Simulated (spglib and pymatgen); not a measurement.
Space group P6₃/mmc (No. 194); a = b = 6.0506 Å, c = 9.7972 Å, α = β = 90.00°, γ = 120.00°

```tsv
atom	site	symmetry	x	y	z
Tb	4f	3m.	0.3333	0.6667	0.0646
Mg	2a	-3m.	0.0000	0.0000	0.0000
Mg	6h	mm2	0.3422	0.1711	0.2500
```

**Question.** Decompose the zone-centre vibrations into irreducible representations and say which are IR or Raman active.

**Answer.** Point group 6/mmm, 12 atoms in the primitive cell, 36 modes. Γ = 2A1g + A2g + 2B1g + 2E1g + 3E2g + 3A2u + B1u + 3B2u + 4E1u + 3E2u. Acoustic: A2u + E1u. IR active: 2A2u + 3E1u. Raman active: 2A1g + 2E1g + 3E2g. Silent: A2g + 2B1g + B1u + 3B2u + 3E2u. (Labels as in phonopy's character tables, standard setting.)

Structure: Materials Project mp-11497, relaxed with DFT. Worked out with spglib and pymatgen to 0.01 Å.
